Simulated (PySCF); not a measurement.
Gas-phase reaction: Si(NH2)4 → 3 N + HSiNH2 + 5 H

Energies from PySCF, thermal terms from the rigid-rotor harmonic-oscillator model, ideal gas at 1 bar. † marks an energy on the PBE0/def2-TZVP geometry and frequencies; other levels use their own. MP2 freezes the core. Open shells (unrestricted): N (multiplicity 4), H (multiplicity 2); the rest are closed-shell singlets. Si(NH2)4, HSiNH2: computed as isolated molecules; such fragments, hydroxides, amides, oligomers or adducts are transient or little studied in the gas. MP2 isn't extrapolated to the basis-set limit; its ΔH°(298 K) is 2713.1 kJ in def2-SVP and 2931.1 kJ in def2-TZVPP. The harmonic model lacks anharmonicity and excited electronic states, which grow with temperature; levels with a mode under 35 cm⁻¹ are left out. Internal rotation in Si(NH2)4, HSiNH2 is treated as a harmonic vibration of one conformer, which makes the entropy rough.

```
level              ΔE electronic, kJ  ΔH°(298 K), kJ  ΔS°(298 K), J/K  ΔG°(1400 K), kJ
-----------------  -----------------  --------------  ---------------  ---------------
MP2/def2-SVP†                   2869            2713              943             1343
MP2/def2-TZVPP†                 3087            2931              943             1561
PBE/def2-TZVP†                  3168            3012              943             1641
PBE0/def2-TZVP                  3104            2948              943             1578
r2SCAN/def2-TZVP†               3102            2946              943             1576
LDA/def2-TZVP†                  3596            3440              943             2070
```
ΔH° is lowest at MP2/def2-SVP† and highest at LDA/def2-TZVP†. No reference value is set beside these.
